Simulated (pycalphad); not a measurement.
CALPHAD calculation (pycalphad, COST 507 light-alloy database (1999)), 1 atm. The data set is of 1999 and partly superseded. Diffusion is slow at the low end, where real alloys seldom reach equilibrium.

Molar enthalpy of Fe-1.4Mn (at.%) in equilibrium (SER reference):

```tsv
T (K)	H (kJ/mol)	phases
2050	83.49	LIQUID
1950	78.89	LIQUID
1900	76.59	LIQUID
1850	74.29	LIQUID
1800	58.27	BCC_A2
1750	56.22	BCC_A2
1650	51.23	FCC_A1
1550	47.47	FCC_A1
1450	43.80	FCC_A1
1350	40.21	FCC_A1
1250	36.71	FCC_A1
1150	33.29	FCC_A1
1050	27.90	BCC_A2
950	22.56	BCC_A2
850	17.93	BCC_A2
750	13.94	BCC_A2
650	10.39	BCC_A2
550	7.17	BCC_A2
```

Cooling from 1850 K to 1800 K, across the freezing range, releases 16.0 kJ/mol, or 287 J/g. The slope is 46 J/(mol K) in the liquid and 41 J/(mol K) just below the solidus, where it includes any heat of precipitation. Liquidus 1804 K, solidus 1802 K. Changes were sought between steps of 50 K, so a narrower field can be missed.

FCC_A1 is fcc; BCC_A2 is bcc.
